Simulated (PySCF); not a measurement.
PySCF input:

```python
from pyscf import gto, scf, mp, cc as ccmod

mol = gto.M(
    atom='''
    Al   -0.00000000   -0.00000000   -0.68384703
    F     0.00000000    0.00000000    0.98777904
    ''',
    basis='cc-pvdz',
    charge=0,
    spin=0,
    verbose=4,
)

mf = scf.RHF(mol)
mf.conv_tol = 1e-10
mf.max_cycle = 100
mf.kernel()
mp2 = mp.MP2(mf, frozen=6).run()
cc = ccmod.CCSD(mf, frozen=6)
cc.max_cycle = 100
cc.kernel()
et = cc.ccsd_t()
print(f'E(CCSD(T)) = {cc.e_tot + et:.9f}')
```

Predict the final energy.

-341.67558 Eh (CCSD(T)/cc-pVDZ).
